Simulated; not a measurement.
## Debugging a many-body input for ZnIF (1T monolayer (Janus))

Aim: the lowest exciton of ZnIF (1T monolayer (Janus)). The first input has a fault.

Calculated with an electronic-structure code; Bethe-Salpeter equation with static RPA screening on PBE, plane waves, PAW.

**1. The structure**

The cell holds 3 atoms: 1 Zn, 1 F and 1 I. Cell: a = 3.754 Å, b = 3.754 Å, c = 28.200 Å, α = 90.0°, β = 90.0°, γ = 120.0°. Vacuum lies along c.

The structure was relaxed with PBE. The runs that relaxed it are not among those shown. Spin-orbit coupling is left out unless a step names it. The default PAW set here is soft_2. Its files were made with PBE. The Coulomb interaction is cut off across the vacuum.

**2. First try**

File input.yaml:

```yaml
crystal:
  lattice:
    - [3.7535973276, 0.0, 0.0]
    - [-1.8767986638, 3.2507106413, 0.0]
    - [0.0, 0.0, 28.2]
  atoms:
    - { symbol: Zn, position: [0.0, 0.0, 0.5154609544] }
    - { symbol: F, position: [0.3333333333, 0.6666666667, 0.5444144043] }
    - { symbol: I, position: [0.6666666667, 0.3333333333, 0.4555855957] }
  periodic: [true, true, false]
kpoints:
  mp_grid: { grid: [6, 6, 1] }
hamiltonian:
  xc: pbe
scf:
  occupations: { method: fixed }
gw:
  n_empty_bands: 363
  ecut_chi: 60
  qp_bands: [v2, c2]
  qp_kpoints: band_edges
  screening: { model: contour_deformation }
  bse: { transition_bands: [v3, v1] }
```

Launch:

```
dft run input.yaml --threads 4 --pin off --max-ram 13824MiB --backend cpu --events-out ev --progress --plain --runs-dir out
```

Numbers of over 12 decimals in the logs are rounded to 6 here.

Output:

```text
Error: inconsistent input (gw.bse.transition_bands): [v3, v1] must straddle the occupied bands, of which v1 is the highest — the excitonic basis needs ≥ 1 valence and ≥ 1 conduction band; widen the window across the gap
```

It took 0.06 s on 4 threads of Arm Neoverse V1, shared host; peak memory 0.081 GiB.

**What went wrong?**

The run ended with an error.

The program's message: “Error: inconsistent input (gw.bse.transition_bands): [v3, v1] must straddle the occupied bands, of which v1 is the highest — the excitonic basis needs ≥ 1 valence and ≥ 1 conduction band; widen the wi …”

The fault: exciton window without empty bands. An electron-hole pair needs filled and empty bands in the window.

**3. A better input**

Light makes an electron and a hole together. The Bethe-Salpeter equation adds their screened attraction and their exchange, in a window of bands around the gap. The screening is rebuilt for this mesh, statically, with 197 empty bands and 100 eV, which need not match the G0W0 run that gave the shift.

input.yaml, the sections that differ from step 2:

```yaml
kpoints:
  mp_grid: { grid: [12, 12, 1] }
gw:
  n_empty_bands: 197
  ecut_chi: 100
  qp_bands: [v1, c1]
  qp_kpoints: []
  bse:
    transition_bands: [v2, c2]
    qp_source: scissors
    spin: both
    broadening: 0.05
    e_max: 6
    de: 0.05
    n_excitons: 12
    scissors: 1.91
# crystal, hamiltonian, scf: as in step 2
```

Output:

```text
[...]
Crystal: 3 atoms, lattice volume = 344.092 Å³
Basis set: ecut = 420 eV, 6779 PW (Γ)
Bands: 22, of which v1, the nominal top of the filled ones, is band 18 counted from 1 (17 counted from 0)
Symmetry: 6 space group operations
[...]
k-points: 19 of 144 (time reversal used)
[...]
SCF iter   1: F=—  HF=-11640.797588 eV  |F-HF|=—  |Δ(HF+E_count)|=         —  Δρ=1.39e-3  dr2=1.76e-2  ethr=1.77e-3  ⟨swp⟩=8.7  Hψ=2299  notcnv=0  defer=37
[...]
SCF iter   8: F=-11640.795611 eV  HF=-11640.795611 eV  |F-HF|=3.62e-8  |Δ(HF+E_count)|=   4.90e-7  Δρ=4.41e-6  dr2=5.87e-8  ethr=2.78e-10  ⟨swp⟩=17.1  Hψ=3357  notcnv=0
SCF 1 converged in 8 iterations: F = -11640.795611 eV  dr2 = 5.87e-8
[...]
NSCF: frozen V_eff on 19 k-points
G₀W₀ screening: q 1/19
[... further progress lines ...]
BSE kernel: spin channel 1/2
BSE solve: spin channel 1/2
BSE kernel: spin channel 2/2
BSE solve: spin channel 2/2
[...]
no quasiparticle row is asked (gw.qp_kpoints: []): no self-energy is formed
--- BSE, the full Hamiltonian: transition bands 17..20 (1-based), QP source scissors Δ = 1.9100 eV, η = 0.0500 eV ---
  direct gap over the transition bands E_g = 3.3273 eV
  independent-particle ε₂ (isotropic): the first peak in photon energy that reaches 0.5 of the largest value on the photon grid stands at 4.9000 eV
  singlet: D = 576 transitions (at most N_k N_v N_c = 144·2·2), matrices of 0.88 MB by symmetry, their asymmetry as assembled 1.62e-13
    solver: dense (576 poles)
    ε₂ (isotropic): the first peak in photon energy that reaches 0.5 of the largest value on the photon grid stands at 2.1500 eV
    lowest excitons Ω (binding E_g − Ω): Ω1 = 2.1664 eV (1.1609 eV) Ω2 = 2.1664 eV (1.1609 eV) Ω3 = 2.5907 eV (0.7366 eV)
  triplet (exchange-off; dark — its exciton energies are the physical product): D = 576 transitions (at most N_k N_v N_c = 144·2·2), matrices of 0.88 MB by symmetry, their asymmetry as assembled 1.66e-13
    solver: dense (576 poles)
[...]
[key lines of the parts left out:]
SCF converged after 8 iterations
Free energy (F): -11640.795611 eV
Fermi energy:    -5.469411 eV
```

It took 8 min on 4 threads; peak memory 2.5 GiB.

Numbers from this step:

```
lowest singlet exciton                                         : 2.166 eV
binding of the lowest state below the direct gap               : 1.161 eV
first strong exciton (over a fiftieth of the strongest listed) : 2.166 eV
direct gap of the transition levels                            : 3.327 eV
transitions in the window                                      : 576
lowest triplet exciton                                         : 2.119 eV
triplet binding                                                : 1.209 eV
```

The lowest singlet stands at 2.166 eV, 1.161 eV under the least direct gap on its mesh.

**4. Summary of results**

* first try: refused after 0.06 s
* better run: lowest singlet 2.17 eV (12×12×1 mesh, bands v2 to c2, scissors 1.91 eV, screening to 100 eV, broadening 0.05 eV)

Without the fault the step runs. The lowest singlet lies at 2.166 eV, 1.161 eV below the direct gap of 3.327 eV and is bright. A d shell, filled or nearly so, lies near the gap. One-shot GW converges very slowly in bands there, not always from below, and on a semilocal start the gap tends to come out low; starts rich in exact exchange can overshoot instead. The many-body steps are scalar-relativistic: spin-orbit coupling is not in them.

[Paths, hosts, dates, memory and timing lines, banners, echoed tables and standing remarks are left out of the program output.]

[Logs are printed without paths, hosts, clocks, repeated set-up lines and the standing remarks that a program may print on its own settings, such as how far it seeks lower states.]

[Runs of the session that timed out or met a known fault of the program may be left out.]

[Cells called generated may have been cut or substituted from an entry of the Crystallography Open Database or the Materials Project.]

[Hosts, paths, dates, database ids (printed as entryN), source tags and the programs' standing remarks are cut or masked in the printed files.]
